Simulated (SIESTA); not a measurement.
**How a calculation on BN (P6_3mc, 12 atoms in the cell) responds to its settings**

```yaml
crystal:
  lattice:
    - [2.66758, 0.00000, 0.00000]
    - [-1.33379, 2.31019, 0.00000]
    - [0.00000, 0.00000, 13.08970]
  atoms:
    - { symbol: B, position: [0.00000, 0.00000, 0.00000] }
    - { symbol: B, position: [0.00000, 0.00000, 0.50000] }
    - { symbol: B, position: [0.66667, 0.33333, 0.83325] }
    - { symbol: B, position: [0.33333, 0.66667, 0.33325] }
    - { symbol: B, position: [0.66667, 0.33333, 0.16650] }
    - { symbol: B, position: [0.33333, 0.66667, 0.66650] }
    - { symbol: N, position: [0.00000, 0.00000, 0.87460] }
    - { symbol: N, position: [0.00000, 0.00000, 0.37460] }
    - { symbol: N, position: [0.66667, 0.33333, 0.70785] }
    - { symbol: N, position: [0.33333, 0.66667, 0.20785] }
    - { symbol: N, position: [0.66667, 0.33333, 0.04150] }
    - { symbol: N, position: [0.33333, 0.66667, 0.54150] }
```

Base run A: SIESTA 5.4.2 with GGA PBE, numerical atomic orbitals TZP, PseudoDojo PBE standard norm-conserving potentials (rewritten from UPF to PSML), self-consistent single point.

Its settings: XC.functional = GGA; XC.authors = PBE; potentials = PseudoDojo PBE standard; PAO.BasisSize = TZP; PAO.EnergyShift = 0.01 Ry; MeshCutoff = 300 Ry; kgrid.MonkhorstPack = 6 6 1; OccupationFunction = MP; OccupationMPOrder = 1; ElectronicTemperature = 50 meV; MaxSCFIterations = 150; SCF.Mixer.Method = Broyden; SCF.Mixer.Weight = 0.25; SCF.Mixer.History = 8; SCF.DM.Tolerance = 1.0E-05.

The starting cell was generated: these elements placed on a structure prototype, without a prior relaxation; it need not be a known phase or ordering of this composition. Its lattice was rescaled by a random factor within 2.5 % of one. Values carry the incompleteness of an atom-centred basis. In the base run, with a pressure of about -33 GPa the cell is away from its equilibrium volume at this level.

ΔF is the free energy per atom less that of run A. 

```csv
run,Diag.Algorithm,ΔF (meV/atom),pressure (GPa),largest force (eV/Å),gap on the mesh (eV)
A,default,0.00,-33.45,0.185,5.067
B,divide-and-conquer,0.00,-33.45,0.185,5.067
C,MRRR,0.00,-33.45,0.185,5.067
D,expert,0.00,-33.45,0.185,5.067
E,QR,0.00,-33.45,0.185,5.067
```

Runs B, C, D, E gave the same state as A (within 1 meV/atom).
